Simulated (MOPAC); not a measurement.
Input file for MOPAC: PM7 on NaH, a point of a bond scan (R = 2.541 Å).

```
PM7 1SCF PRECISE CHARGE=0 THREADS=1
HNa

Na    -0.00000000 1    -0.00000000 1    -0.15682912 1
H      0.00000000 1     0.00000000 1     2.38380260 1
```

Output:

```
*******************************************************************************
 **                                                                           **
 **                              MOPAC v23.2.5                                **
 **                                                                           **
 *******************************************************************************
 ** MOPAC's Digital Object Identifier: https://doi.org/10.5281/zenodo.6511958 **
 **                                                                           **
 ** Please cite the open-source release paper for use of this MOPAC version:  **
 ** J. E. Moussa and J. J. P. Stewart (2026)                                  **
 ** MOPAC: An open-source semiempirical molecular orbital program             **
 ** J. Open Source Softw., 11(119), 8025, https://doi.org/10.21105/joss.08025 **
 *******************************************************************************

                              PM7 CALCULATION RESULTS

 *******************************************************************************
 *  PM7        - The PM7 Hamiltonian to be used
 *
 *
 *
 *                 CHARGE ON SYSTEM = 0
 *
 *
 *
 *  PRECISE    - TIGHTER CRITERIA TO BE USED
 *  1SCF       - DO 1 SCF AND THEN STOP
 *  THREADS=1  - MULTI-THREADING NOT USED
 *  T=         - A TIME OF 172800.0 SECONDS REQUESTED
 *  DUMP=N     - RESTART FILE WRITTEN EVERY 7200.0 SECONDS REQUESTED
 *******************************************************************************
PM7 1SCF PRECISE CHARGE=0 THREADS=1
 HNa

   ATOM   CHEMICAL          X               Y               Z
  NUMBER   SYMBOL      (ANGSTROMS)     (ANGSTROMS)     (ANGSTROMS)

     1      Na         -0.00000000  *  -0.00000000  *  -0.15682912  *
     2       H          0.00000000  *   0.00000000  *   2.38380260  *



          CARTESIAN COORDINATES

    NO.       ATOM           X           Y           Z

     1        Na         -0.0000     -0.0000     -0.1568
     2         H          0.0000      0.0000      2.3838

 General Reference for PM7:
 "Optimization of Parameters for Semiempirical Methods VI: More Modifications to the
 NDDO Approximations and Re-optimization of Parameters", J. J. P. Stewart, J. Mol. Mod., 1:32, 19 (2013)
 https://link.springer.com/article/10.1007/s00894-012-1667-x

           Empirical Formula: H Na  =     2 atoms



      MOLECULAR POINT GROUP   :   C*v


      RHF CALCULATION, NO. OF DOUBLY OCCUPIED LEVELS = 1


 -------------------------------------------------------------------------------
 PM7 1SCF PRECISE CHARGE=0 THREADS=1
 HNa



     1SCF WAS SPECIFIED, SO BFGS WAS NOT USED
     SCF FIELD WAS ACHIEVED


                              PM7 CALCULATION
                                                       MOPAC v23.2.5 Linux




          FINAL HEAT OF FORMATION =        116.33205 KCAL/MOL =     486.73328 KJ/MOL


          COSMO AREA              =         94.07 SQUARE ANGSTROMS
          COSMO VOLUME            =         83.28 CUBIC ANGSTROMS

          IONIZATION POTENTIAL    =          4.808123 EV
          HOMO LUMO ENERGIES (EV) =         -4.808  3.537
          NO. OF FILLED LEVELS    =          1
          MOLECULAR WEIGHT        =         23.9977         POINT GROUP:  C*v

          MOLECULAR DIMENSIONS (Angstroms)

            Atom       Atom       Distance
            H     2   Na     1     2.54063
            H     2   Na     1     0.00000
           Na     1    H     2     0.00000


          SCF CALCULATIONS        =          1





   ATOM   CHEMICAL          X               Y               Z
  NUMBER   SYMBOL      (ANGSTROMS)     (ANGSTROMS)     (ANGSTROMS)

     1      Na         -0.00000000  *  -0.00000000  *  -0.15682912  *
     2       H          0.00000000  *   0.00000000  *   2.38380260  *

                             CARTESIAN COORDINATES

   1   Na       -0.000000000    -0.000000000    -0.156829120
   2    H        0.000000000     0.000000000     2.383802600


           Empirical Formula: H Na  =     2 atoms



      MOLECULAR POINT GROUP   :   C*v


                  EIGENVALUES
  -4.80812   3.53683   5.46525   8.07660   8.07660


              NET ATOMIC CHARGES AND DIPOLE CONTRIBUTIONS

  ATOM NO.   TYPE          CHARGE      No. of ELECS.   s-Pop       p-Pop
    1         Na           0.568541        0.4315     0.00177     0.42969
    2          H          -0.568541        1.5685     1.56854
 DIPOLE           X         Y         Z       TOTAL
 POINT-CHG.     0.000     0.000    -6.938     6.938
 HYBRID         0.000     0.000    -0.180     0.180
 SUM            0.000     0.000    -7.118     7.118


          ATOMIC ORBITAL ELECTRON POPULATIONS

     Atom    s        px        py        pz
    1 Na   0.00177   0.00000   0.00000   0.42969
    2  H   1.56854

 **********************
 *                    *
 * JOB ENDED NORMALLY *
 *                    *
 **********************




 == MOPAC DONE ==
```

The run finished.

Cost: roughly 0.020 core-seconds.
